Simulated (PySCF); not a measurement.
Gas-phase reaction: 2 SnH₂F₂ = SnF₄ + SnH₄

Computed with PySCF (xtb for GFN2) and rigid-rotor harmonic-oscillator thermochemistry at 1 bar. † marks an energy on the PBE0/def2-TZVP geometry and frequencies; other levels use their own. MP2 freezes the core. All species are closed-shell singlets. Sn: scalar-relativistic def2 core potential, no spin-orbit coupling. SnH₂F₂: computed as isolated molecules; such fragments, hydroxides, amides, oligomers or adducts are transient or little studied in the gas. MP2 isn't extrapolated to the basis-set limit.

PBE/def2-TZVP† gives ΔH°(298 K) = 44 kJ.

Problem. What do MP2/def2-TZVPP†, MP2/def2-SVP†, GFN2-xTB give?

Solution. MP2/def2-TZVPP†: 37 kJ; MP2/def2-SVP†: 32 kJ; GFN2-xTB: 82 kJ. For scale, ΔH°(298 K) is 44 kJ at this level, 43 kJ at ωB97M-V/def2-TZVP†, and runs from 32 to 82 kJ over the 18 levels computed.
